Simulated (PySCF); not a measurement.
Gas-phase reaction: 2 BH + 2 C2H6 + C2H4 = 2 B(CH3)3

Method: PySCF energies plus ideal-gas RRHO corrections (1 bar). † marks an energy on the PBE0/def2-TZVP geometry and frequencies; other levels use their own. CCSD(T) freezes the core. All species are closed-shell singlets. B3LYP is the form with VWN-RPA correlation. Methyl groups turn as free rotors in B(CH3)3. CCSD(T) isn't extrapolated to the basis-set limit. The harmonic model lacks anharmonicity and excited electronic states, which grow with temperature; levels with a mode under 35 cm⁻¹ are left out. Internal rotation in C2H6 is treated as a harmonic vibration of one conformer, which makes the entropy rough.

```json
[
 {"level": "B3LYP/def2-TZVP†", "ΔE electronic, kJ": "-1023", "ΔH°(298 K), kJ": "-1002", "ΔS°(298 K), J/K": "-383", "ΔG°(1400 K), kJ": "-467"},
 {"level": "CCSD(T)/def2-SVP†", "ΔE electronic, kJ": "-988", "ΔH°(298 K), kJ": "-967", "ΔS°(298 K), J/K": "-383", "ΔG°(1400 K), kJ": "-431"},
 {"level": "PBE0/def2-SVP†", "ΔE electronic, kJ": "-1132", "ΔH°(298 K), kJ": "-1111", "ΔS°(298 K), J/K": "-383", "ΔG°(1400 K), kJ": "-576"},
 {"level": "PBE0/def2-TZVP", "ΔE electronic, kJ": "-1101", "ΔH°(298 K), kJ": "-1080", "ΔS°(298 K), J/K": "-383", "ΔG°(1400 K), kJ": "-545"},
 {"level": "r2SCAN/def2-TZVP†", "ΔE electronic, kJ": "-1126", "ΔH°(298 K), kJ": "-1105", "ΔS°(298 K), J/K": "-383", "ΔG°(1400 K), kJ": "-570"},
 {"level": "LDA/def2-TZVP†", "ΔE electronic, kJ": "-1241", "ΔH°(298 K), kJ": "-1220", "ΔS°(298 K), J/K": "-383", "ΔG°(1400 K), kJ": "-684"}
]
```
ΔH° is lowest at LDA/def2-TZVP† and highest at CCSD(T)/def2-SVP†. No reference value is set beside these.
